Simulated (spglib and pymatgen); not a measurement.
YbBi2IO4: one structure

Space group P4/mmm (No. 123); a = 3.947 Å, b = 3.947 Å, c = 9.741 Å, α = 90.00°, β = 90.00°, γ = 90.00°

```tsv
atom	site	symmetry	x	y	z
Yb	1a	4/mmm	0.0000	0.0000	0.0000
Bi	2h	4mm	0.5000	0.5000	0.2489
I	1b	4/mmm	0.0000	0.0000	0.5000
O	4i	2mm.	0.0000	0.5000	0.1440
```

**Question.** List the spots of the zero-order Laue zone for the beam along [1 -1 0].

**Answer.** one of each Friedel pair, out to 0.72 1/Å (kinematic intensities, thin crystal, no double diffraction; above 0.5 % of the strongest):

```tsv
hkl	g (1/Å)	d (Å)	I (%)
001	0.103	9.741	6.9
002	0.205	4.870	3.1
003	0.308	3.247	5.9
110	0.358	2.791	88
111	0.373	2.683	1.9
1 1 -1	0.373	2.683	1.9
004	0.411	2.435	76
113	0.472	2.117	3.0
1 1 -3	0.472	2.117	3.0
114	0.545	1.835	100
1 1 -4	0.545	1.835	100
116	0.713	1.403	2.3
1 1 -6	0.713	1.403	2.3
220	0.717	1.396	61
007	0.719	1.392	1.8
```

Coordinates from mp-628599 of the Materials Project (computed, not measured). (spglib and pymatgen; tolerance 0.01 Å.)
